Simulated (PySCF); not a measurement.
Gas-phase reaction: SiF4 + 3 SiH3 ⇌ 4 SiH2F + H

Computed with PySCF and rigid-rotor harmonic-oscillator thermochemistry at 1 bar. † marks an energy on the PBE0/def2-TZVP geometry and frequencies; other levels use their own. 6-31G* has spherical d functions here. Open shells (unrestricted): SiH3 (multiplicity 2), SiH2F (multiplicity 2), H (multiplicity 2); the rest are closed-shell singlets. B3LYP is the form with VWN-RPA correlation. SiH2F: computed as isolated molecules; such fragments, hydroxides, amides, oligomers or adducts are transient or little studied in the gas. The harmonic model lacks anharmonicity and excited electronic states, which grow with temperature; levels with a mode under 35 cm⁻¹ are left out.

ΔH° and ΔS° at 298 K: B3LYP/def2-TZVP† 483 kJ, 180 J/K; HF/6-31G* 452 kJ, 181 J/K; M06-2X/def2-TZVP† 501 kJ, 180 J/K; PBE/def2-TZVP† 466 kJ, 180 J/K; ωB97M-V/def2-TZVP† 509 kJ, 180 J/K.

With the heat capacities included, give log10 K (1 bar) at 500, 600, 1000, 1200, 2500 K from B3LYP/def2-TZVP†, HF/6-31G*, M06-2X/def2-TZVP†, PBE/def2-TZVP†, ωB97M-V/def2-TZVP†.


```csv
T (K),B3LYP/def2-TZVP†,HF/6-31G*,M06-2X/def2-TZVP†,PBE/def2-TZVP†,ωB97M-V/def2-TZVP†
500,-41.1,-37.8,-42.9,-39.3,-43.7
600,-32.7,-29.9,-34.2,-31.2,-34.9
1000,-15.8,-14.1,-16.7,-14.9,-17.1
1200,-11.6,-10.2,-12.3,-10.8,-12.7
2500,-0.6,0.1,-1.0,-0.2,-1.1
```
